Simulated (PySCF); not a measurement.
From computed data to an observable: entropy of an ideal gas

B(H)(OMe)(NH2) (CH6BNO), SMILES COBN.

Geometry optimised at B3LYP-D3(BJ)/def2-SVP. One conformer was computed; it need not be the lowest.

B3LYP-D3(BJ)/def2-SVP in PySCF gives the harmonic wavenumbers 135, 244, 251, 446, 529, 590, 859, 910, 981, 1133, 1175, 1187, 1242, 1404, 1476, 1476, 1502, 1599, 2605, 2983, 3047, 3110, 3604, 3704 cm⁻¹ and the rotational temperatures 0.8502, 0.2799, 0.2167 K. The molar mass is 58.88 g/mol, the symmetry number 1, the spin multiplicity 1.

### Question
Work out the entropy at 298.15 K and 1 atm in the rigid-rotor, harmonic-oscillator model.

### Answer

Translation (Sackur–Tetrode at 1 atm): S = R[1.5 ln M + 2.5 ln T − 1.16487] = 159.6 J/(mol K).
Rotation: q = (√π/σ) T^1.5/√(θA θB θC) = 40200, S = R[ln q + 3/2] = 100.6 J/(mol K).
Vibration: with u = 1.4388 ν/T, each mode gives R[u/(e^u − 1) − ln(1 − e^−u)]:
```csv
ν (cm⁻¹),modes,u,S (J/(mol K))
135,1,0.65,12.02
244,1,1.18,7.42
251,1,1.21,7.21
446,1,2.15,3.38
529,1,2.55,2.47
590,1,2.85,1.95
859,1,4.15,0.69
910,1,4.39,0.56
981,1,4.73,0.42
1133,1,5.47,0.23
1175,1,5.67,0.19
1187,1,5.73,0.18
1242,1,5.99,0.15
1404,1,6.78,0.07
1476,2,7.12,0.11
1502,1,7.25,0.05
1599,1,7.72,0.03
```
The stiffer modes add less than 0.005 each. Sum 37.1 J/(mol K).
Spin: R ln 1 = 0.0 J/(mol K).
Total 297.3 J/(mol K); the program's own thermochemistry gives 297.4. Translation makes up 54 % and vibration 12 %. Anharmonicity, hindered rotation and orbital degeneracy are left out.
